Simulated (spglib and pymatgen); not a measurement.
## AlH₄(SeO₄)₂ structure problem

Space group P2₁/c (No. 14); a = 7.4086 Å, b = 6.6403 Å, c = 8.9220 Å, α = γ = 90.00°, β = 125.97°

```json
[
 {"atom": "Al", "site": "2b", "symmetry": "-1", "x": "0.5000", "y": "0.5000", "z": "0.5000"},
 {"atom": "H", "site": "4e", "symmetry": "1", "x": "0.1865", "y": "0.2498", "z": "0.2804"},
 {"atom": "H", "site": "4e", "symmetry": "1", "x": "0.1894", "y": "0.2834", "z": "0.4607"},
 {"atom": "Se", "site": "4e", "symmetry": "1", "x": "0.2388", "y": "0.7040", "z": "0.0941"},
 {"atom": "O", "site": "4e", "symmetry": "1", "x": "0.0265", "y": "0.2045", "z": "0.0429"},
 {"atom": "O", "site": "4e", "symmetry": "1", "x": "0.2861", "y": "0.2783", "z": "0.4161"},
 {"atom": "O", "site": "4e", "symmetry": "1", "x": "0.5862", "y": "0.4073", "z": "0.3499"},
 {"atom": "O", "site": "4e", "symmetry": "1", "x": "0.7274", "y": "0.1614", "z": "0.2007"}
]
```

Primitive lattice vectors (Å):
```
 7.4086   0.0000   0.0000
 0.0000   6.6403   0.0000
-5.2401   0.0000   7.2211
```

Question: Compute the reciprocal basis b1, b2, b3 (a_i·b_j = 2π δ_ij).

Answer: rows in 1/Å:
```
0.8481  0.0000  0.6154
0.0000  0.9462  0.0000
0.0000  0.0000  0.8701
```

Zone volume 0.6983 Å⁻³.

Question: Reduce the Γ-centred 6×5×5 Monkhorst–Pack mesh by symmetry and time reversal: how many points are left?

Answer: 48 of 150.

The structure is the DFT-relaxed one (GGA, GGA+U or r2SCAN) of Materials Project entry mp-699431. (spglib and pymatgen; tolerance 0.01 Å.)
